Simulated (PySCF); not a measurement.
Gas-phase reaction: TaOF3 + F2O = TaF5 + 2 O

Computed with PySCF (xtb for GFN2) and rigid-rotor harmonic-oscillator thermochemistry at 1 bar. † marks an energy on the PBE0/def2-TZVP geometry and frequencies; other levels use their own. CCSD(T) freezes the core. Open shells (unrestricted): O (multiplicity 3, electronic degeneracy 9); the rest are closed-shell singlets. GFN2 has no spin-polarisation term. Spin-orbit splitting is ignored; it lowers the true energy and changes the entropy of O. Ta: scalar-relativistic def2 core potential, no spin-orbit coupling. TaOF3: computed as isolated molecules; such fragments, hydroxides, amides, oligomers or adducts are transient or little studied in the gas. CCSD(T) isn't extrapolated to the basis-set limit; its ΔH°(298 K) is -77.4 kJ in def2-SVP and -26.0 kJ in def2-TZVPP. The harmonic model lacks anharmonicity and excited electronic states, which grow with temperature; levels with a mode under 35 cm⁻¹ are left out. Soft modes under 120 cm⁻¹ make the harmonic entropy rough for TaF5. Warning, large T1 diagnostic: TaOF3 (CCSD(T)/def2-SVP†).

ΔH° and ΔS° at 298 K: BLYP/def2-TZVP† 98 kJ, 101 J/K; CCSD(T)/def2-SVP† -77 kJ, 101 J/K; CCSD(T)/def2-TZVPP† -26 kJ, 101 J/K; GFN2-xTB 566 kJ, 96 J/K; HF/def2-TZVP† -517 kJ, 101 J/K.

### Question
With the heat capacities included, give log10 K (1 bar) at 800, 1000, 1400, 2000, 2500 K from BLYP/def2-TZVP†, CCSD(T)/def2-SVP†, CCSD(T)/def2-TZVPP†, GFN2-xTB, HF/def2-TZVP†.

### Answer
```json
[
 {"T (K)": "800", "BLYP/def2-TZVP†": "-0.8", "CCSD(T)/def2-SVP†": "10.7", "CCSD(T)/def2-TZVPP†": "7.3", "GFN2-xTB": "-31.7", "HF/def2-TZVP†": "39.4"},
 {"T (K)": "1000", "BLYP/def2-TZVP†": "0.6", "CCSD(T)/def2-SVP†": "9.8", "CCSD(T)/def2-TZVPP†": "7.1", "GFN2-xTB": "-24.1", "HF/def2-TZVP†": "32.8"},
 {"T (K)": "1400", "BLYP/def2-TZVP†": "2.3", "CCSD(T)/def2-SVP†": "8.8", "CCSD(T)/def2-TZVPP†": "6.9", "GFN2-xTB": "-15.5", "HF/def2-TZVP†": "25.2"},
 {"T (K)": "2000", "BLYP/def2-TZVP†": "3.6", "CCSD(T)/def2-SVP†": "8.2", "CCSD(T)/def2-TZVPP†": "6.8", "GFN2-xTB": "-9.0", "HF/def2-TZVP†": "19.6"},
 {"T (K)": "2500", "BLYP/def2-TZVP†": "4.2", "CCSD(T)/def2-SVP†": "7.9", "CCSD(T)/def2-TZVPP†": "6.8", "GFN2-xTB": "-5.9", "HF/def2-TZVP†": "17.1"}
]
```
